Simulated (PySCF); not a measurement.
Constitutional and geometric isomers with formula C2H3NO2. All species are isolated molecules in the gas phase. One relaxed conformer stands for each flexible species; it need not be the lowest. Strings in code marks are SMILES.

These are PBE0-D4/def2-TZVP in PySCF values and carry that method's errors. All candidates: neutral, multiplicity 1. Excitations are Tamm–Dancoff values on a coarser integration grid. The basis has no diffuse functions, so Rydberg states are missing or too high.

```json
{
 "S1 excitation (TDA)": "4.69 eV",
 "T1 excitation (TDA)": "3.96 eV",
 "HOMO": "-7.97 eV"
}
```

**Question.** Say which member has these values.
(A) `[H]/N=C/OC=O` (N–C–O–C torsion 180°, C–O–C–O torsion 0°)
(B) `C=NC(=O)O` (C–N–C–O torsion 65°, O–C–O–H torsion 0°)
(C) `N#COCO`
(D) `O=CNC=O` (O–C–N–C torsion 0°, C–N–C–O torsion 0°)

**Answer.** B, `C=NC(=O)O` (C–N–C–O torsion 65°, O–C–O–H torsion 0°). The others give `N#COCO`: 7.37 eV, 6.57 eV, -8.74 eV; `O=CNC=O` (O–C–N–C torsion 0°, C–N–C–O torsion 0°): 4.38 eV, 3.87 eV, -7.68 eV; `[H]/N=C/OC=O` (N–C–O–C torsion 180°, C–O–C–O torsion 0°): 5.43 eV, 4.76 eV, -8.38 eV
